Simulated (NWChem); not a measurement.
System: CH4BFO2; SMILES OB(O)CF

```xyz
9

O      1.3845    -0.5071     0.0000
B      0.0365    -0.5878     0.0000
O     -0.5354    -1.8195     0.0000
C     -0.8044     0.7678     0.0000
F      0.0683     1.8481     0.0000
H      1.6502     0.4215     0.0000
H     -1.4955    -1.8056     0.0000
H     -1.4592     0.8476    -0.8873
H     -1.4592     0.8476     0.8873
```
Atoms are numbered in this order, from 1.

All runs: NWChem. Medium grid unless said otherwise, to which SCAN and Minnesota functionals are sensitive. Geometry: optimised at PBE0/def2-SVP. Total energies of different functionals are on different scales.

| level | energy (Ha) | highest occupied level (eV) | orbital gap (eV) | dipole (D) |
|---|---|---|---|---|
| B3LYP/def2-TZVP | -315.9038 | -8.68 | 8.77 | 2.72 |
| PBE/def2-TZVP | -315.5466 | -7.24 | 6.89 | 2.56 |
| M05-2X/def2-TZVP | -315.8627 | -10.61 | 12.00 | 2.90 |
| OLYP/def2-TZVP | -315.7932 | -7.11 | 6.63 | 2.52 |
| BLYP/def2-TZVP | -315.8321 | -7.19 | 6.78 | 2.59 |
| RPBE/def2-TZVP | -315.8716 | -7.17 | 6.79 | 2.51 |
| BP86/def2-TZVP | -315.8892 | -7.36 | 7.14 | 2.57 |
